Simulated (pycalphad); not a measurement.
**Phase fractions of Al-11.5Cu (at.%)**

All values are pycalphad results on the COST 507 light-alloy database (1999) (1 atm), not direct measurements. The data set is of 1999 and partly superseded. Phase fractions are per mole of atoms. Kinetics are ignored, which matters at the lower temperatures.

```
T (K)  liquid    fcc  ALCU_THETA
-----  ------  -----  ----------
875     1.000      -           -
850     0.831  0.169           -
825     0.627  0.373           -
800         -  0.685       0.315
775         -  0.677       0.323
750         -  0.672       0.328
725         -  0.667       0.333
700         -  0.664       0.336
675         -  0.662       0.338
650         -  0.660       0.340
625         -  0.659       0.341
600         -  0.658       0.342
575         -  0.657       0.343
550         -  0.656       0.344
525         -  0.656       0.344
500         -  0.656       0.344
475         -  0.655       0.345
450         -  0.655       0.345
425         -  0.655       0.345
400         -  0.655       0.345
```

Database names, with the compositions (at.%) that they take in these runs: ALCU_THETA: Al 67 Cu 32.
